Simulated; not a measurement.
# The perfect armchair germanene nanoribbon (N = 3, H edges)

What gap, if any, does the armchair germanene nanoribbon (N = 3, H edges) have, and how does it change under strain?

Program: an electronic-structure code. Level of theory: DFT PBE, plane waves, PAW; relaxation of a wire's period, in the first sound run; inputs show where later runs differ. Results are calculated unless marked as measured.

Most raw output is cut from this account.

## 1. Set-up

The cell holds 10 atoms: 6 Ge and 4 H. Cell: a = 13.703 Å, b = 7.670 Å, c = 7.080 Å, α = 90.0°, β = 90.0°, γ = 90.0°. Vacuum lies along a and b. The structure's axis is c.

## 2. Relaxation of atoms and period

Band widths follow the bond lengths, so the wire is relaxed first. The atoms and the third cell vector are free; the box across stays fixed as vacuum. A Fermi-Dirac smearing is set since the result may be a metal. The pressure printed is a third of the stress's trace over the whole box, vacuum included; only the stress along the axis is relaxed.

Input file input.yaml:

```yaml
crystal:
  lattice:
    - [13.703, 0.0, 0.0]
    - [0.0, 7.67, 0.0]
    - [0.0, 0.0, 7.08]
  atoms:
    - { symbol: Ge, position: [0.350850059, 0.543676662, 0.0] }
    - { symbol: Ge, position: [0.649152614, 0.543676662, 0.0] }
    - { symbol: Ge, position: [0.350850059, 0.456323338, 0.333333333] }
    - { symbol: Ge, position: [0.649152614, 0.456323338, 0.333333333] }
    - { symbol: H, position: [0.255418521, 0.456323338, 0.439971751] }
    - { symbol: H, position: [0.744584151, 0.456323338, 0.439971751] }
    - { symbol: Ge, position: [0.500001336, 0.543676662, 0.5] }
    - { symbol: Ge, position: [0.500001336, 0.456323338, 0.833333333] }
    - { symbol: H, position: [0.255418521, 0.543676662, 0.893361582] }
    - { symbol: H, position: [0.744584151, 0.543676662, 0.893361582] }
kpoints:
  mp_grid: { grid: [1, 1, 12] }
scf:
  occupations: { method: fermi_dirac, width: 0.05 }
hamiltonian:
  xc: pbe
relax:
  cell: { fix: [a, b, alpha, beta, gamma] }
  max_steps: 45
  f_tol: 0.03
```

Launch:

```
$ dft run input.yaml --threads 4 --pin off --max-ram 16384MiB --backend cpu --events-out ev --progress --plain --runs-dir out
```

It took 29 s on 4 threads of Arm Neoverse V1, shared host; peak memory 1.3 GiB.

Relaxation path:

```tsv
step	energy less that of the first step (eV)	largest force component (eV/Å)	pressure (GPa)	volume (Å³)
1	0.0000	1.3018	-0.36	744.12
2	-0.4833	0.2847	0.16	737.83
3	-0.5461	0.1305	0.03	737.95
4	-0.5743	0.0721	-0.03	740.66
5	-0.5796	0.0224	0.09	738.18
6*	-0.5790	0.0224	0.09	738.18
```

Relaxation steps marked * repeat the geometry before them on a plane-wave basis chosen anew for their cell, so energy and pressure can jump there.

The run keeps the 4 symmetry operations that it works with, so distortions that break them were not tested.

```tsv
cell as run	before	after	change
c (Å)	7.080	7.023	-0.8 %
```

The atoms that moved most (Å, along periodic axes as changes of fractional coordinates times the final cell, across vacuum about the mean position):

```tsv
atom	dx	dy	dz	length
H9	0.090	-0.415	0.050	0.428
H5	0.090	0.415	-0.050	0.428
H10	-0.090	-0.415	0.050	0.428
H6	-0.090	0.415	-0.050	0.428
Ge4	-0.097	0.001	-0.032	0.102
Ge2	-0.097	-0.001	0.032	0.102
Ge3	0.097	0.001	-0.032	0.102
Ge1	0.097	-0.001	0.032	0.102
```

Numbers from this step:

* cell length along the wire: 7.023 Å

The cell's length comes to 7.023 Å with spin left out.

## 3. The wire at its relaxed period

This step: DFT PBE, plane waves, PAW; bands of a perfect wire.

At the relaxed period the bands are computed along the axis; those that cross an energy going forward count the channels that a perfect wire would open there.

Input file input.yaml:

```yaml
crystal:
  lattice:
    - [13.703, 0.0, 0.0]
    - [0.0, 7.67, 0.0]
    - [0.0, 0.0, 7.0234331358]
  atoms:
    - { symbol: Ge, position: [0.357940717, 0.543490124, 0.004614889] }
    - { symbol: Ge, position: [0.642059283, 0.543490124, 0.004614889] }
    - { symbol: Ge, position: [0.357940717, 0.456509876, 0.328718445] }
    - { symbol: Ge, position: [0.642059283, 0.456509876, 0.328718445] }
    - { symbol: H, position: [0.262015281, 0.510460154, 0.432856889] }
    - { symbol: H, position: [0.737984719, 0.510460154, 0.432856889] }
    - { symbol: Ge, position: [0.5, 0.547326001, 0.499904026] }
    - { symbol: Ge, position: [0.5, 0.452673999, 0.833429308] }
    - { symbol: H, position: [0.262015281, 0.489539846, 0.900476444] }
    - { symbol: H, position: [0.737984719, 0.489539846, 0.900476444] }
kpoints:
  mp_grid: { grid: [1, 1, 12] }
  band_path: { path: ["Γ", Z], npoints: 90 }
scf:
  occupations: { method: fermi_dirac, width: 0.05 }
hamiltonian:
  xc: pbe
output:
  dos: { e_range: [-5, 4] }
  write_potential: true
  write_density: true
  volumetric_format: npy
```

Elapsed: 28 s, on 4 threads; peak memory 2.2 GiB; 1.8 min of CPU time.

This step gave:

```yaml
band_gap: 0.7908 eV
```

Electronic bands along the path, in eV, zero at the Fermi level:

```tsv
point	band 41	band 42	band 43	band 44	band 45	band 46	band 47	band 48
Γ	-2.05	-1.36	-0.89	-0.40	0.39	1.24	2.18	2.24
halfway	-2.05	-1.68	-1.00	-0.90	1.04	1.10	2.03	2.35
Z	-1.83	-1.69	-1.63	-0.96	0.99	1.76	1.76	2.37
```

The gap is 0.791 eV, with spin left out.

On this path the gap is direct, 0.79 eV, with the valence top at Γ and the conduction bottom at Γ.

## 4. Strain along the wire, period over the relaxed period 0.96

This step: DFT PBE, plane waves, PAW; relaxation at a fixed period.

The period is set to 0.96 times the relaxed one and the atoms relax within it: strain changes bond lengths and angles, which shifts the bands against each other. Against the first PBE run of this kind, the mesh along the wire has 9 points against 12.

The cell differs from the one that the last finished run ended in (c 7.023 → 6.742 Å).

Changes to input.yaml since step 3:

```diff
@@ -4,3 +4,3 @@
     - [0.0, 7.67, 0.0]
-    - [0.0, 0.0, 7.0234331358]
+    - [0.0, 0.0, 6.7424958104]
   atoms:
@@ -17,3 +17,3 @@
 kpoints:
-  mp_grid: { grid: [1, 1, 12] }
+  mp_grid: { grid: [1, 1, 9] }
   band_path: { path: ["Γ", Z], npoints: 90 }
@@ -23,6 +23,6 @@
   xc: pbe
+relax:
+  max_steps: 40
+  f_tol: 0.02
 output:
-  dos: { e_range: [-5, 4] }
-  write_potential: true
-  write_density: true
-  volumetric_format: npy
+  stress: true
```

Wall time 35 s (4 threads); peak memory 2.1 GiB; 2.3 min of CPU time.

Relaxation path:

```tsv
step	energy less that of the first step (eV)	largest force component (eV/Å)
1	0.0000	0.5528
2	-0.0907	0.1455
3	-0.1015	0.0417
4	-0.1026	0.0160
```

The run keeps the 4 symmetry operations that it works with, so distortions that break them were not tested.

The atoms that moved most (Å):

```tsv
atom	dx	dy	dz	length
H5	-0.011	0.014	0.139	0.140
H6	0.011	0.014	0.139	0.140
H9	-0.011	-0.014	-0.139	0.140
H10	0.011	-0.014	-0.139	0.140
Ge2	0.054	-0.007	-0.039	0.067
Ge1	-0.054	-0.007	-0.039	0.067
Ge4	0.054	0.007	0.039	0.067
Ge3	-0.054	0.007	0.039	0.067
```

The relaxed structure:

```xyz
10
Lattice="13.7030 0.0000 0.0000 0.0000 7.6700 0.0000 0.0000 0.0000 6.7425" Properties=species:S:1:pos:R:3
Ge    4.8506    4.1611   -0.0074
Ge    8.8524    4.1611   -0.0074
Ge    4.8506    3.5089    2.2549
Ge    8.8524    3.5089    2.2549
H     3.5798    3.9297    3.0578
H    10.1232    3.9297    3.0578
Ge    6.8515    4.2147    3.3446
Ge    6.8515    3.4553    5.6454
H     3.5798    3.7403    5.9322
H    10.1232    3.7403    5.9322
```

This step gave:

```yaml
band_gap: 0.7609 eV
```

Electronic bands along the path, in eV, zero at the Fermi level:

```tsv
point	band 41	band 42	band 43	band 44	band 45	band 46	band 47	band 48
Γ	-2.09	-1.33	-1.03	-0.38	0.38	1.20	2.08	2.58
halfway	-2.12	-1.57	-1.03	-1.02	1.02	1.03	1.99	2.40
Z	-1.81	-1.74	-1.69	-1.06	0.86	1.70	1.73	2.45
```

The gap is 0.761 eV, against 0.791 eV under PBE at the relaxed period.

## 5. Strain along the wire, period over the relaxed period 0.98

The period is set to 0.98 times the relaxed one and the atoms relax within it: strain changes bond lengths and angles, which shifts the bands against each other. Against the first PBE run of this kind, the mesh along the wire has 9 points against 12.

The cell differs from the one that the last finished run ended in (c 6.742 → 6.883 Å).

Changes to input.yaml since step 4:

```diff
@@ -4,3 +4,3 @@
     - [0.0, 7.67, 0.0]
-    - [0.0, 0.0, 6.7424958104]
+    - [0.0, 0.0, 6.8829644731]
   atoms:
```

Run time: 31 s. Hardware: 4 threads; peak memory 2.2 GiB.

Relaxation path:

```tsv
step	energy less that of the first step (eV)	largest force component (eV/Å)
1	0.0000	0.2297
2	-0.0213	0.0636
3	-0.0241	0.0176
```

Forces are held to the 4 operations that the run works with; a distortion that breaks them can't arise in this run.

The atoms that moved most (Å):

```tsv
atom	dx	dy	dz	length
H6	0.004	0.010	0.074	0.075
H5	-0.004	0.010	0.074	0.075
H10	0.004	-0.010	-0.074	0.075
H9	-0.004	-0.010	-0.074	0.075
Ge1	-0.025	-0.010	-0.020	0.034
Ge2	0.025	-0.010	-0.020	0.034
Ge3	-0.025	0.010	0.020	0.034
Ge4	0.025	0.010	0.020	0.034
```

Final coordinates:

```cif
data_structure
_symmetry_space_group_name_H-M 'P 1'
_symmetry_Int_Tables_number 1
_cell_length_a 13.7030
_cell_length_b 7.6700
_cell_length_c 6.8830
_cell_angle_alpha 90.000
_cell_angle_beta 90.000
_cell_angle_gamma 90.000
_cell_volume 723.41
loop_
_atom_site_label
_atom_site_type_symbol
_atom_site_fract_x
_atom_site_fract_y
_atom_site_fract_z
_atom_site_occupancy
Ge1 Ge 0.35609 0.54217 0.00168 1
Ge2 Ge 0.64391 0.54217 0.00168 1
Ge3 Ge 0.35609 0.45783 0.33165 1
Ge4 Ge 0.64391 0.45783 0.33165 1
H5 H 0.26172 0.51178 0.44362 1
H6 H 0.73828 0.51178 0.44362 1
Ge7 Ge 0.50000 0.54880 0.49850 1
Ge8 Ge 0.50000 0.45120 0.83484 1
H9 H 0.26172 0.48822 0.88971 1
H10 H 0.73828 0.48822 0.88971 1
```

The electronic bands at the labelled points (eV, zero at the Fermi level):

```tsv
point	band 41	band 42	band 43	band 44	band 45	band 46	band 47	band 48
Γ	-2.07	-1.36	-0.96	-0.39	0.39	1.23	2.14	2.41
halfway	-2.09	-1.65	-1.02	-0.96	1.04	1.07	2.02	2.37
Z	-1.84	-1.72	-1.66	-1.01	0.93	1.74	1.75	2.38
```

The gap is 0.775 eV, against 0.791 eV under PBE at the relaxed period.

## 6. At a strained period, period over the relaxed period 1.02

The period is set to 1.02 times the relaxed one and the atoms relax within it: strain changes bond lengths and angles, which shifts the bands against each other. Against the first PBE run of this kind, the mesh along the wire has 9 points against 12.

The cell differs from the one that the last finished run ended in (c 6.883 → 7.164 Å).

Changes to input.yaml since step 5:

```diff
@@ -4,3 +4,3 @@
     - [0.0, 7.67, 0.0]
-    - [0.0, 0.0, 6.8829644731]
+    - [0.0, 0.0, 7.1639017985]
   atoms:
```

Elapsed: 33 s, on 4 threads; peak memory 2.3 GiB.

Relaxation path:

```tsv
step	energy less that of the first step (eV)	largest force component (eV/Å)
1	0.0000	0.2026
2	-0.0168	0.0555
3	-0.0187	0.0153
```

Forces are held to the 4 operations that the run works with; a distortion that breaks them can't arise in this run.

The atoms that moved most (Å):

```tsv
atom	dx	dy	dz	length
H10	0.005	-0.001	0.073	0.074
H9	-0.005	-0.001	0.073	0.074
H5	-0.005	0.001	-0.073	0.074
H6	0.005	0.001	-0.073	0.074
Ge3	0.020	-0.001	-0.019	0.027
Ge4	-0.020	-0.001	-0.019	0.027
Ge1	0.020	0.001	0.019	0.027
Ge2	-0.020	0.001	0.019	0.027
```

The relaxed structure:

```cif
data_structure
_symmetry_space_group_name_H-M 'P 1'
_symmetry_Int_Tables_number 1
_cell_length_a 13.7030
_cell_length_b 7.6700
_cell_length_c 7.1639
_cell_angle_alpha 90.000
_cell_angle_beta 90.000
_cell_angle_gamma 90.000
_cell_volume 752.94
loop_
_atom_site_label
_atom_site_type_symbol
_atom_site_fract_x
_atom_site_fract_y
_atom_site_fract_z
_atom_site_occupancy
Ge1 Ge 0.35937 0.54363 0.00724 1
Ge2 Ge 0.64063 0.54363 0.00724 1
Ge3 Ge 0.35937 0.45637 0.32610 1
Ge4 Ge 0.64063 0.45637 0.32610 1
H5 H 0.26163 0.51056 0.42260 1
H6 H 0.73837 0.51056 0.42260 1
Ge7 Ge 0.50000 0.54626 0.50126 1
Ge8 Ge 0.50000 0.45374 0.83208 1
H9 H 0.26163 0.48944 0.91074 1
H10 H 0.73837 0.48944 0.91074 1
```

Electronic bands along the path, in eV, zero at the Fermi level:

```tsv
point	band 41	band 42	band 43	band 44	band 45	band 46	band 47	band 48
Γ	-2.03	-1.38	-0.83	-0.40	0.40	1.25	2.04	2.22
halfway	-2.02	-1.71	-0.98	-0.85	1.04	1.14	2.01	2.31
Z	-1.83	-1.66	-1.59	-0.92	1.04	1.76	1.78	2.32
```

The gap is 0.796 eV, against 0.791 eV under PBE at the relaxed period.

## 7. Strain along the wire, period over the relaxed period 1.04

The period is set to 1.04 times the relaxed one and the atoms relax within it: strain changes bond lengths and angles, which shifts the bands against each other. Against the first PBE run of this kind, the mesh along the wire has 9 points against 12.

The cell differs from the one that the last finished run ended in (c 7.164 → 7.304 Å).

Changes to input.yaml since step 6:

```diff
@@ -4,3 +4,3 @@
     - [0.0, 7.67, 0.0]
-    - [0.0, 0.0, 7.1639017985]
+    - [0.0, 0.0, 7.3043704613]
   atoms:
```

Elapsed: 37 s, on 4 threads; peak memory 2.3 GiB; 2.4 min of CPU time.

Relaxation path:

```tsv
step	energy less that of the first step (eV)	largest force component (eV/Å)
1	0.0000	0.3317
2	-0.0605	0.1172
3	-0.0684	0.0400
4	-0.0703	0.0170
```

Forces are held to the 4 operations that the run works with; a distortion that breaks them can't arise in this run.

The atoms that moved most (Å):

```tsv
atom	dx	dy	dz	length
H10	-0.005	0.004	0.139	0.139
H9	0.005	0.004	0.139	0.139
H6	-0.005	-0.004	-0.139	0.139
H5	0.005	-0.004	-0.139	0.139
Ge3	0.047	-0.004	-0.037	0.060
Ge4	-0.047	-0.004	-0.037	0.060
Ge1	0.047	0.004	0.037	0.060
Ge2	-0.047	0.004	0.037	0.060
```

Final coordinates:

```cif
data_structure
_symmetry_space_group_name_H-M 'P 1'
_symmetry_Int_Tables_number 1
_cell_length_a 13.7030
_cell_length_b 7.6700
_cell_length_c 7.3044
_cell_angle_alpha 90.000
_cell_angle_beta 90.000
_cell_angle_gamma 90.000
_cell_volume 767.70
loop_
_atom_site_label
_atom_site_type_symbol
_atom_site_fract_x
_atom_site_fract_y
_atom_site_fract_z
_atom_site_occupancy
Ge1 Ge 0.36140 0.54403 0.00966 1
Ge2 Ge 0.63860 0.54403 0.00966 1
Ge3 Ge 0.36140 0.45597 0.32367 1
Ge4 Ge 0.63860 0.45597 0.32367 1
H5 H 0.26240 0.50994 0.41380 1
H6 H 0.73760 0.50994 0.41380 1
Ge7 Ge 0.50000 0.54533 0.50261 1
Ge8 Ge 0.50000 0.45467 0.83072 1
H9 H 0.26240 0.49006 0.91953 1
H10 H 0.73760 0.49006 0.91953 1
```

The gap is 0.808 eV, against 0.791 eV under PBE at the relaxed period.

## 8. Strain along the wire, period over the relaxed period 1.06

The period is set to 1.06 times the relaxed one and the atoms relax within it: strain changes bond lengths and angles, which shifts the bands against each other. Against the first PBE run of this kind, the mesh along the wire has 9 points against 12.

The cell differs from the one that the last finished run ended in (c 7.304 → 7.445 Å).

Changes to input.yaml since step 7:

```diff
@@ -4,3 +4,3 @@
     - [0.0, 7.67, 0.0]
-    - [0.0, 0.0, 7.3043704613]
+    - [0.0, 0.0, 7.444839124]
   atoms:
```

Run time: 43 s. Hardware: 4 threads; peak memory 2.3 GiB; 2.8 min of CPU time.

The electronic bands at the labelled points (eV, zero at the Fermi level):

```tsv
point	band 41	band 42	band 43	band 44	band 45	band 46	band 47	band 48
Γ	-1.94	-1.42	-0.70	-0.41	0.41	1.31	1.67	2.29
halfway	-1.93	-1.73	-0.95	-0.73	1.03	1.23	1.91	2.31
Z	-1.82	-1.60	-1.50	-0.80	1.17	1.76	1.78	2.24
```

The gap is 0.813 eV, against 0.791 eV under PBE at the relaxed period.

## 9. Comparing the runs

Times are for 4 threads of Arm Neoverse V1, shared host. The runs compared:

```tsv
no.	period over the relaxed period	pressure (GPa)	band gap (eV)	time	memory (GiB)
1	0.96	0.2586	0.7609	35 s	2.1
2	0.98	0.1784	0.7746	31 s	2.2
3	1.02	-0.03812	0.7960	33 s	2.3
4	1.04	-0.1116	0.8076	37 s	2.3
5	1.06	-0.1935	0.8133	43 s	2.3
```

## 10. Summary of results

| Quantity | Value |
| --- | --- |
| cell length, PBE | 7.023 Å |
| gap, PBE | 0.791 eV |
| gap, period scaled by 0.96 | 0.761 eV |
| gap, period scaled by 0.98 | 0.775 eV |
| gap, period scaled by 1.02 | 0.796 eV |
| gap, period scaled by 1.04 | 0.808 eV |
| gap, period scaled by 1.06 | 0.813 eV |

Under PBE the cell's length is 7.02 Å, and a gap of 0.79 eV makes it a semiconductor.

[Logs are printed without paths, hosts, clocks, repeated set-up lines and the standing remarks that a program may print on its own settings, such as how far it seeks lower states.]

[Hosts, paths, dates, database ids (printed as entryN), source tags and the programs' standing remarks are cut or masked in the printed files.]
